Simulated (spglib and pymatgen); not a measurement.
## Mg3Ir structure problem

```yaml
crystal:
  lattice:
    - [7.85812, 0.00000, 0.00000]
    - [-3.92906, 6.80533, 0.00000]
    - [0.00000, 0.00000, 8.17168]
  atoms:
    - { symbol: Mg, position: [0.36953, 0.00000, 0.91129] }
    - { symbol: Mg, position: [0.36953, 0.36953, 0.41129] }
    - { symbol: Mg, position: [0.00000, 0.36953, 0.91129] }
    - { symbol: Mg, position: [0.63047, 0.00000, 0.41129] }
    - { symbol: Mg, position: [0.63047, 0.63047, 0.91129] }
    - { symbol: Mg, position: [0.00000, 0.63047, 0.41129] }
    - { symbol: Mg, position: [0.33333, 0.66667, 0.69961] }
    - { symbol: Mg, position: [0.66667, 0.33333, 0.19961] }
    - { symbol: Mg, position: [0.66667, 0.33333, 0.69961] }
    - { symbol: Mg, position: [0.33333, 0.66667, 0.19961] }
    - { symbol: Mg, position: [0.00000, 0.00000, 0.80659] }
    - { symbol: Mg, position: [0.00000, 0.00000, 0.30659] }
    - { symbol: Mg, position: [0.71094, 0.00000, 0.07089] }
    - { symbol: Mg, position: [0.71094, 0.71094, 0.57089] }
    - { symbol: Mg, position: [0.00000, 0.71094, 0.07089] }
    - { symbol: Mg, position: [0.28906, 0.00000, 0.57089] }
    - { symbol: Mg, position: [0.28906, 0.28906, 0.07089] }
    - { symbol: Mg, position: [0.00000, 0.28906, 0.57089] }
    - { symbol: Ir, position: [0.32855, 0.32855, 0.74018] }
    - { symbol: Ir, position: [0.00000, 0.32855, 0.24018] }
    - { symbol: Ir, position: [0.67145, 0.00000, 0.74018] }
    - { symbol: Ir, position: [0.67145, 0.67145, 0.24018] }
    - { symbol: Ir, position: [0.00000, 0.67145, 0.74018] }
    - { symbol: Ir, position: [0.32855, 0.00000, 0.24018] }
```

Question: Compute the reciprocal basis b1, b2, b3 (a_i·b_j = 2π δ_ij).

Answer: rows in 1/Å:
```
0.7996  0.4616  0.0000
0.0000  0.9233  0.0000
0.0000  0.0000  0.7689
```

Zone volume 0.5676 Å⁻³.

Question: Reduce the Γ-centred 6×6×4 Monkhorst–Pack mesh by symmetry and time reversal: how many points are left?

Answer: 21 of 144.

Coordinates from mp-568419 of the Materials Project (computed, not measured). Worked out with spglib and pymatgen to 0.01 Å.
